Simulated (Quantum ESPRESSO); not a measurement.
Worked example: self-consistent single point of the (110) slab of V (cut from a parent of space group no. 229; 3 atoms in the cell) in Quantum ESPRESSO.

Computed with PBE, GBRV 1.5 ultrasoft (PBE) pseudopotentials (plane waves; Quantum ESPRESSO 7.5).

The change in words: vacuum of 3 angstrom (first run: 14 Å). Reference geometry:
```
CELL_PARAMETERS angstrom
      1.50743     2.13182     0.00000
     -1.50743     2.13182     0.00000
      0.00000     0.00000    18.26360
ATOMIC_POSITIONS crystal
  V  0.75000 0.75000 0.38328
  V  0.25000 0.25000 0.50000
  V  0.75000 0.75000 0.61672
```

Reference input (self-consistent single point, DFT, PBE, plane waves, GBRV 1.5 ultrasoft (PBE) pseudopotentials): ecutwfc = 50 Ry; ecutrho = 400 Ry; occupations = smearing; smearing = gaussian; degauss = 0.0073499 Ry; potentials = {V: v_pbe_v1.4.uspp.F.UPF}; K_POINTS = automatic 10 10 1 0 0 0; conv_thr = 1e-10 Ry; mixing_beta = 0.3. This run's input differs from it in these lines:

```diff
@@ -12,3 +12,3 @@
   B = 4.26364199
-  C = 18.26360100
+  C = 7.26360100
   nat = 3
@@ -28,5 +28,5 @@
 ATOMIC_POSITIONS {alat}
-V     0.00000000    1.06066004    2.32183978
-V     0.00000000    0.35355335    3.02893970
-V     0.00000000    1.06066004    3.73603962
+V     0.00000000    1.06066004    0.49753676
+V     0.00000000    0.35355335    1.20463699
+V     0.00000000    1.06066004    1.91173723
 K_POINTS {automatic}
```

Output (repeated stretches shortened):

```
     Self-consistent Calculation

     iteration #  1     ecut=    50.00 Ry     beta= 0.30

     negative rho (up, down):  2.803E-03 0.000E+00

     total energy              =    -434.69772925 Ry
     estimated scf accuracy    <       1.22671782 Ry

     iteration #  2     ecut=    50.00 Ry     beta= 0.30

     negative rho (up, down):  2.692E-03 0.000E+00

     total energy              =    -434.43897077 Ry
     estimated scf accuracy    <      17.59674432 Ry

     iteration #  3     ecut=    50.00 Ry     beta= 0.30

     negative rho (up, down):  2.938E-03 0.000E+00

     total energy              =    -435.12556068 Ry
     estimated scf accuracy    <       0.13416072 Ry

   [... 13 blocks of this kind left out ...]

     iteration # 17     ecut=    50.00 Ry     beta= 0.30

     negative rho (up, down):  3.099E-03 0.000E+00

     total energy              =    -435.16541505 Ry
     estimated scf accuracy    <          1.5E-09 Ry

     iteration # 18     ecut=    50.00 Ry     beta= 0.30

     negative rho (up, down):  3.099E-03 0.000E+00
     End of self-consistent calculation

     the Fermi energy is    14.1251 ev

!    total energy              =    -435.16541505 Ry
     estimated scf accuracy    <          5.1E-12 Ry
     smearing contrib. (-TS)   =      -0.00174707 Ry
     internal energy E=F+TS    =    -435.16366798 Ry

     convergence has been achieved in  18 iterations

     negative rho (up, down):  3.099E-03 0.000E+00

     Forces acting on atoms (cartesian axes, Ry/au):

     atom    1 type  1   force =     0.00000000    0.00000000   -0.01011875
     atom    2 type  1   force =     0.00000000    0.00000000    0.00000000
     atom    3 type  1   force =     0.00000000    0.00000000    0.01011875

     Total force =     0.014310     Total SCF correction =     0.000006

     negative rho (up, down):  3.099E-03 0.000E+00
          total   stress  (Ry/bohr**3)                   (kbar)     P=     -121.40
  -0.00067538   0.00000000   0.00000000          -99.35        0.00        0.00
   0.00000000  -0.00078499   0.00000000            0.00     -115.48        0.00
   0.00000000   0.00000000  -0.00101543            0.00        0.00     -149.37

   JOB DONE.
```

The run converged in 18 iterations. Against the reference run the free energy goes down by 408 meV/atom and the largest force goes from 0.538 to 0.260 eV/Å.

The starting cell has typed, rounded lattice constants, without a prior relaxation at this level. The slab is cut from that crystal, and its faces are unrelaxed. Its lattice was rescaled by up to half a per cent. Spin polarisation is off.

Cost on one core of a shared machine: roughly 40 s.
